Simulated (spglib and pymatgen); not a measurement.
WSeS in P-3m1

```cif
data_S4Se4W4
_chemical_formula_sum 'W4 Se4 S4'
_space_group_name_H-M_alt 'P-3m1'
_space_group_IT_number 164
_space_group_name_Hall '-P 3 2"'
_cell_length_a 3.25432
_cell_length_b 3.25432
_cell_length_c 36.89403
_cell_angle_alpha 90.000
_cell_angle_beta 90.000
_cell_angle_gamma 120.000
loop_
_atom_site_label
_atom_site_type_symbol
_atom_site_symmetry_multiplicity
_atom_site_Wyckoff_symbol
_atom_site_fract_x
_atom_site_fract_y
_atom_site_fract_z
_atom_site_occupancy
W1 W 2 d 0.66667 0.33333 0.28183 1
W2 W 2 d 0.33333 0.66667 0.09393 1
Se1 Se 2 d 0.33333 0.66667 0.32808 1
Se2 Se 2 d 0.33333 0.66667 0.23557 1
S1 S 2 d 0.66667 0.33333 0.05196 1
S2 S 2 d 0.66667 0.33333 0.13590 1
```

**Question.** Do the factor-group analysis of the Γ-point phonons.

**Answer.** Point group -3m, 12 atoms in the primitive cell, 36 modes. Γ = 6A1g + 6Eg + 6A2u + 6Eu. Acoustic: A2u + Eu. IR active: 5A2u + 5Eu. Raman active: 6A1g + 6Eg. Silent: none. (Labels as in phonopy's character tables, standard setting.)

**Question.** Can this crystal be polar, piezoelectric or chiral, and how many independent tensor components has it?

**Answer.** 
| Quantity | Value |
|---|---|
| Point group | -3m |
| Centre of inversion | yes |
| Chiral (Sohncke) group | no |
| Spontaneous polarisation | forbidden |
| Dielectric tensor | 2 independent; non-zero ε11, ε22, ε33 |
| Piezoelectric tensor | all zero |
| Elastic tensor | 6 independent; non-zero C11, C12, C13, C14, C22, C23, C24, C33, C44, C55, C56, C66 |

(Cartesian frame: a along x, b in the xy plane; Voigt indices.)

The structure is the DFT-relaxed one (GGA, GGA+U or r2SCAN) of Materials Project entry mp-1028663. (spglib and pymatgen; tolerance 0.01 Å.)
